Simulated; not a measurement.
# Habitual settings against a tight run: LaCu₂ (P1, 3 atoms in the cell)

Self-consistent single point.

```xyz
3
Lattice="4.3003 0.0000 0.0000 -2.1501 3.7242 0.0000 0.0000 0.0000 3.8510" Properties=species:S:1:pos:R:3 pbc="T T T"
La    -0.0556     0.0234    -0.0424
Cu    -0.0143     2.5424     1.9119
Cu     2.2200     1.1584     1.9814
```

Level of theory: r2SCAN, PAW files made with PBE (plane waves).

Base settings: basis.ecutwfc = 500 eV; kpoints.mp_grid.grid = 7 7 7; hamiltonian.xc = r2scan; hamiltonian.pseudopotentials = {kind: paw} (the program's default PAW files); scf.occupations.method = cold; scf.occupations.width = 0.2 eV.

Tight run (finer mesh or higher cutoff; not a proven limit): basis.ecutwfc: 500 eV → 700 eV; kpoints.mp_grid.grid: 7 7 7 → 10 10 10; scf.convergence.dr2_threshold: default (1e-07 eV) → 1e-09 eV. It gave Fermi level (on the code's own zero) 12.89 eV; pressure 0.95 GPa; largest force (vector length) 0.877 eV/Å.

Quick runs, as changes from the base:
- A: the base itself
- B: basis.ecutwfc: 500 eV → 400 eV; kpoints.mp_grid.grid: 7 7 7 → 2 2 2; scf.convergence.dr2_threshold: default (1e-07 eV) → 0.001 eV
- C: basis.ecutwfc: 500 eV → 250 eV; kpoints.mp_grid.grid: 7 7 7 → 2 2 2; scf.occupations.method: cold → gaussian
- D: basis.ecutwfc: 500 eV → 250 eV; kpoints.mp_grid.grid: 7 7 7 → 8 8 8
- E: basis.ecutwfc: 500 eV → 350 eV; kpoints.mp_grid.grid: 7 7 7 → 8 8 8; scf.convergence.dr2_threshold: default (1e-07 eV) → 0.0001 eV
- F: basis.ecutwfc: 500 eV → 350 eV; kpoints.mp_grid.grid: 7 7 7 → 4 4 4; scf.occupations.method: cold → methfessel_paxton; scf.occupations.width: 0.2 eV → 0.5 eV; kpoints.mp_grid.shift: default → 0.5 0.5 0.5

Energies are extrapolated to zero smearing width, which holds to low order in the width alone.

Dashes: time of B, C, F, under 30 s.

The count of work is k-points × plane waves × bands × iterations; it is no time. Core times come from one kind of shared machine and are given to one figure; runs under 30 s give none.

Pressures in the table are the program's without its Pulay estimate, at a fixed set of plane waves; the tight run's value above holds the estimate.

The starting cell comes from a database of computed structures (which also holds hypothetical and non-ambient phases and stackings), without a prior relaxation at this level. Its atoms were displaced at random from the sites of space group no. 191. Spin polarisation is off.

```
run  energy less tight (meV/atom)  pressure less tight (GPa)  largest miss in a force vector (eV/Å)  count of work / tight  core time / tight (rough)
---  ----------------------------  -------------------------  -------------------------------------  ---------------------  -------------------------
A                             6.1                       0.03                                  0.018                   0.18                        0.2
B                          -143.1                      -0.92                                  0.148                 0.0039                          –
C                           908.2                     -54.15                                  0.136                 0.0025                          –
D                          1044.3                     -52.65                                  0.153                  0.083                        0.1
E                            14.6                      -0.67                                  0.018                   0.11                        0.2
F                             4.4                      -1.05                                  0.052                  0.020                          –
```

Among the runs at the tight run's level, the energy misses run from 4.4 to 1044.3 meV/atom.

Keys are those of the program.
